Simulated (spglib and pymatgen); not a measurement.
Film: LaCrGe3, P6₃/mmc (No. 194), a = b = 6.1748 Å, c = 5.9682 Å, α = β = 90.00°, γ = 120.00°.

Substrate: SrTiO3, Pm-3m (No. 221), a = b = c = 3.9127 Å, α = β = γ = 90.00°; face (111).

Question: Find a small coincidence cell for low-index faces of LaCrGe3 on SrTiO3 (111), and its misfit.

Answer: Several could match; the one computed here: lattice matching after Zur and McGill, cells up to 250 Å², about 3 % in length and 1 % in angle, strain as put on the film; geometry alone, chemistry at the interface ignored.

```
film face  film meshes  substrate meshes  area (Å²)  side 1 (Å)  side 2 (Å)  angle (°)  strain 1 (%)  strain 2 (%)
---------  -----------  ----------------  ---------  ----------  ----------  ---------  ------------  ------------
(001)                7                 9      238.6       16.60       16.60       60.0          +1.6          +1.6
(100)             none                 –          –           –           –          –             –             –
(110)             none                 –          –           –           –          –             –             –
(101)             none                 –          –           –           –          –             –             –
```

SrTiO3: Coordinates from mp-5229 of the Materials Project (computed, not measured).

Coordinates from mp-13005 of the Materials Project (computed, not measured). Worked out with spglib and pymatgen to 0.01 Å.
